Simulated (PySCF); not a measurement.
Gas-phase reaction: GaI₃ + 2 OH ⇌ GaI + 2 HOI

Energies from PySCF, thermal terms from the rigid-rotor harmonic-oscillator model, ideal gas at 1 bar. † marks an energy on the PBE0/def2-TZVP geometry and frequencies; other levels use their own. MP2 and CCSD(T) freeze the core. Open shells (unrestricted): OH (multiplicity 2); the rest are closed-shell singlets. Spin-orbit splitting is ignored; it lowers the true energy and changes the entropy of OH. B3LYP is the form with VWN-RPA correlation. I: scalar-relativistic def2 core potential, no spin-orbit coupling. Ga: all electrons, no relativistic terms. MP2 isn't extrapolated to the basis-set limit. CCSD(T) isn't extrapolated to the basis-set limit.

| level | ΔH°(298 K), kJ |
|---|---|
| B3LYP/def2-TZVP† | -35 |
| CCSD(T)/def2-TZVPP† | … |
| MP2/def2-TZVPP† | 17 |
| PBE/def2-SVP | -45 |
| PBE0/def2-TZVP | … |

Q: Fill in the missing entries.

A: 
- CCSD(T)/def2-TZVPP†, ΔH°(298 K), kJ: 24
- PBE0/def2-TZVP, ΔH°(298 K), kJ: 9
